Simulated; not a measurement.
**Whose spectrum is this?**

Method: PBEsol, independent particles, without spin-orbit coupling, line width 0.1 eV (Gaussian); metals get a typed carrier damping. The response is along the first axis of the cell.

(E (eV), absorbance (%)): (0.00, 0.00), (0.50, 0.00), (1.00, 0.00), (1.50, 0.68), (2.00, 19.63), (2.50, 7.75), (3.00, 3.51), (3.50, 3.36), (4.00, 4.68), (4.50, 7.77), (5.00, 14.66), (5.50, 13.38), (6.00, 15.99), (6.50, 15.01), (7.00, 13.63), (7.50, 9.85), (8.00, 10.82)

Problem. Which of these systems gave the spectrum?
A. GeSe sheet (Pmn2_1)
B. CdH2S2 sheet (C2)
C. HfSeS sheet (P3m1)

Solution. C. HfSeS sheet (P3m1): least direct gap 1.56 eV, static polarisability 6.00 Å, strongest peak along the first axis at 2.07 eV. The others: CdH2S2 sheet (C2), least direct gap 2.48 eV, static polarisability 2.01 Å, strongest peak along the first axis at 5.16 eV; GeSe sheet (Pmn2_1), least direct gap 1.16 eV, static polarisability 9.66 Å, strongest peak along the first axis at 2.21 eV.

Cells made by substitution are models, which may or may not match a known phase.

Measured cost of this study's runs, whether or not they are used above (cutoff 420 eV), on shared hosts:

| run | level | formula | atoms | k-mesh | dense mesh | hardware | wall time |
| --- | --- | --- | --- | --- | --- | --- | --- |
| cell relaxation | PBE | HfSeS | 3 | 14×14×1 | – | 4 threads of AMD EPYC 7R13 (Zen 3) | 21 s |
| SCF and bands | PBE | HfSeS | 3 | 14×14×1 | – | 4 threads of AMD EPYC 7R13 (Zen 3) | 11 s |
| SCF and optical response | PBEsol | HfSeS | 3 | 14×14×1 | 27×27×1 | 4 threads of AMD EPYC 7R13 (Zen 3) | 2.8 min |
| cell relaxation | PBE | CdH2S2 | 5 | 7×7×1 | – | 4 threads of AMD EPYC 9R45 (Zen 5) | 16 s |
| SCF and bands | PBE | CdH2S2 | 5 | 7×7×1 | – | 4 threads of AMD EPYC 9R45 (Zen 5) | 2.7 s |
| SCF and optical response | PBEsol | CdH2S2 | 5 | 7×7×1 | 10×10×1 | 4 threads of AMD EPYC 9R45 (Zen 5) | 15 s |
| cell relaxation | PBE | GeSe | 4 | 6×7×1 | – | 4 threads of Arm Neoverse V2 | 43 s |
| SCF and bands | PBE | GeSe | 4 | 6×7×1 | – | 4 threads of Arm Neoverse V2 | 11 s |
| SCF and optical response | PBEsol | GeSe | 4 | 6×7×1 | 12×12×1 | 4 threads of Arm Neoverse V2 | 1.7 min |
